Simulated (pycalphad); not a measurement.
Phase fractions of Mg-16Al-8.8Zn-1Cu (at.%)

CALPHAD calculation (pycalphad, COST 507 light-alloy database (1999)), 1 atm. These are 1990s assessments: newer ones move some temperatures and phases. The system is extrapolated from its subsystems; higher-order compounds may be missing. Phase fractions are per mole of atoms. Diffusion is slow at the low end, where real alloys seldom reach equilibrium.

```csv
T (°C),liquid,hcp,PHI,QPHASE,TAU
477,1.000,-,-,-,-
427,0.919,0.081,-,-,-
327,-,0.527,0.411,0.045,0.017
277,-,0.508,0.424,0.036,0.033
227,-,0.496,0.414,0.002,0.088
177,-,0.484,0.427,-,0.089
127,-,0.475,0.437,-,0.089
77,-,0.469,0.442,-,0.089
```

Database names, with the compositions (at.%) that they take in these runs: PHI: Mg 55 Al 26 Zn 19; QPHASE: Al 44 Mg 38 Cu 19; TAU: Al 44-49 Mg 40-42 Cu 9-11 Zn 0-5.
